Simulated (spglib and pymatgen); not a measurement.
```cif
data_Ga16Os8
_chemical_formula_sum 'Ga16 Os8'
_space_group_name_H-M_alt 'Fddd :1'
_space_group_IT_number 70
_space_group_name_Hall 'F 2 2 -1d'
_cell_length_a 4.78452
_cell_length_b 8.34524
_cell_length_c 8.79235
_cell_angle_alpha 90.000
_cell_angle_beta 90.000
_cell_angle_gamma 90.000
loop_
_space_group_symop_operation_xyz
  'x, y, z'
  '-x, -y, z'
  'x, -y, -z'
  '-x, y, -z'
  '-x+1/4, -y+1/4, -z+1/4'
  'x+1/4, y+1/4, -z+1/4'
  '-x+1/4, y+1/4, z+1/4'
  'x+1/4, -y+1/4, z+1/4'
  'x, y+1/2, z+1/2'
  '-x, -y+1/2, z+1/2'
  'x, -y+1/2, -z+1/2'
  '-x, y+1/2, -z+1/2'
  '-x+1/4, -y+3/4, -z+3/4'
  'x+1/4, y+3/4, -z+3/4'
  '-x+1/4, y+3/4, z+3/4'
  'x+1/4, -y+3/4, z+3/4'
  'x+1/2, y, z+1/2'
  '-x+1/2, -y, z+1/2'
  'x+1/2, -y, -z+1/2'
  '-x+1/2, y, -z+1/2'
  '-x+3/4, -y+1/4, -z+3/4'
  'x+3/4, y+1/4, -z+3/4'
  '-x+3/4, y+1/4, z+3/4'
  'x+3/4, -y+1/4, z+3/4'
  'x+1/2, y+1/2, z'
  '-x+1/2, -y+1/2, z'
  'x+1/2, -y+1/2, -z'
  '-x+1/2, y+1/2, -z'
  '-x+3/4, -y+3/4, -z+1/4'
  'x+3/4, y+3/4, -z+1/4'
  '-x+3/4, y+3/4, z+1/4'
  'x+3/4, -y+3/4, z+1/4'
loop_
_atom_site_label
_atom_site_type_symbol
_atom_site_symmetry_multiplicity
_atom_site_Wyckoff_symbol
_atom_site_fract_x
_atom_site_fract_y
_atom_site_fract_z
_atom_site_occupancy
Ga1 Ga 16 f 0.00000 0.16824 0.00000 1
Os1 Os 8 b 0.50000 0.50000 0.50000 1
```

**Question.** Decompose the zone-centre vibrations into irreducible representations and say which are IR or Raman active.

**Answer.** Point group mmm, 6 atoms in the primitive cell, 18 modes. Γ = Ag + 3B1g + 2B2g + 3B3g + Au + 3B1u + 2B2u + 3B3u. Acoustic: B1u + B2u + B3u. IR active: 2B1u + B2u + 2B3u. Raman active: Ag + 3B1g + 2B2g + 3B3g. Silent: Au. (Labels as in phonopy's character tables, standard setting.)

Coordinates from mp-570875 of the Materials Project (computed, not measured). (spglib and pymatgen; tolerance 0.01 Å.)
